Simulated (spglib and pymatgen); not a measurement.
Simulated powder pattern, Co Kα, λ = 1.79026 Å (kinematic, ideal powder, no thermal factors, no anomalous dispersion; the 14 strongest lines at most, above 1 %, up to 2θ = 90°):

```tsv
2θ (°)	I/Imax (%)
32.78	4.8
40.78	100
43.84	35
44.16	60
46.34	4.7
50.09	42
53.28	14
59.56	16
61.16	12
66.49	6.9
68.96	12
76.83	14
81.47	17
83.10	26
```

Q: Which structure gives this pattern?
A) Hf10CuSn7, P-31m (No. 162), a = b = 8.6203 Å, c = 5.8340 Å, α = β = 90.00°, γ = 120.00°
B) Ho2Sn5Rh3, Cmc2₁ (No. 36), a = 4.3915 Å, b = 26.5660 Å, c = 7.3404 Å, α = β = γ = 90.00°
C) HfSnRh, P-62c (No. 190), a = b = 7.3254 Å, c = 7.2091 Å, α = β = 90.00°, γ = 120.00°
D) Y2Sn5Rh3, Cmc2₁ (No. 36), a = 4.4200 Å, b = 26.4322 Å, c = 7.2151 Å, α = β = γ = 90.00°

A: C, HfSnRh, P-62c (No. 190), a = b = 7.3254 Å, c = 7.2091 Å, α = β = 90.00°, γ = 120.00°

Other candidates: Ho2Sn5Rh3, DFT-relaxed, Materials Project mp-1188971; Y2Sn5Rh3, DFT-relaxed, Materials Project mp-30864; Hf10CuSn7, DFT-relaxed, Materials Project mp-1224607.

Structure: Materials Project mp-2960, relaxed with DFT. By spglib and pymatgen, symprec 0.01 Å.
